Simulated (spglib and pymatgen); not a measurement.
Consider the following.

```
CELL_PARAMETERS angstrom
      4.43588    -2.71428     0.00000
      4.43588     2.71428     0.00000
     -3.18081     0.00000     4.40981
ATOMIC_POSITIONS crystal
  V  0.00000 0.50000 0.50000
  V  0.50000 0.00000 0.00000
  O  0.79854 0.20146 0.25000
  O  0.20146 0.79854 0.75000
  F  0.22721 0.33321 0.22591
  F  0.77279 0.66679 0.77409
  F  0.66679 0.77279 0.27409
  F  0.33321 0.22721 0.72591
```

Q: Reduce this cell to its standard setting and name the space group.

A: Monoclinic, point group 2/m, Pearson symbol mS16; the primitive cell holds 8 atoms. Sites, in one of the equivalent choices of origin:

Space group C2/c (No. 15); a = 8.8718 Å, b = 5.4286 Å, c = 5.4373 Å, α = 90.00°, β = 125.80°, γ = 90.00°

```tsv
atom	site	symmetry	x	y	z
V	4d	-1	0.2500	0.2500	0.5000
O	4e	2	0.0000	0.2015	0.2500
F	8f	1	0.2802	0.0530	0.2259
```

The structure is the DFT-relaxed one (GGA, GGA+U or r2SCAN) of Materials Project entry mp-759163. Analysis: spglib and pymatgen, 0.01 Å.
